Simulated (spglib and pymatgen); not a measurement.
**CaIn₄Pd in Cmcm**

Space group Cmcm (No. 63); a = 4.5052 Å, b = 16.7552 Å, c = 7.5461 Å, α = 90.00°, β = 90.00°, γ = 90.00°

| atom | site | symmetry | x | y | z |
|---|---|---|---|---|---|
| Ca | 4c | m2m | 0.0000 | 0.1276 | 0.2500 |
| In | 8f | m.. | 0.0000 | 0.3169 | 0.0494 |
| In | 4c | m2m | 0.0000 | 0.0658 | 0.7500 |
| In | 4b | 2/m.. | 0.0000 | 0.5000 | 0.0000 |
| Pd | 4c | m2m | 0.0000 | 0.2263 | 0.7500 |

Q: Do the factor-group analysis of the Γ-point phonons.

A: Point group mmm, 12 atoms in the primitive cell, 36 modes. Γ = 5Ag + 4B1g + B2g + 5B3g + 2Au + 7B1u + 7B2u + 5B3u. Acoustic: B1u + B2u + B3u. IR active: 6B1u + 6B2u + 4B3u. Raman active: 5Ag + 4B1g + B2g + 5B3g. Silent: 2Au. (Labels as in phonopy's character tables, standard setting.)

Coordinates from mp-20108 of the Materials Project (computed, not measured). Worked out with spglib and pymatgen to 0.01 Å.
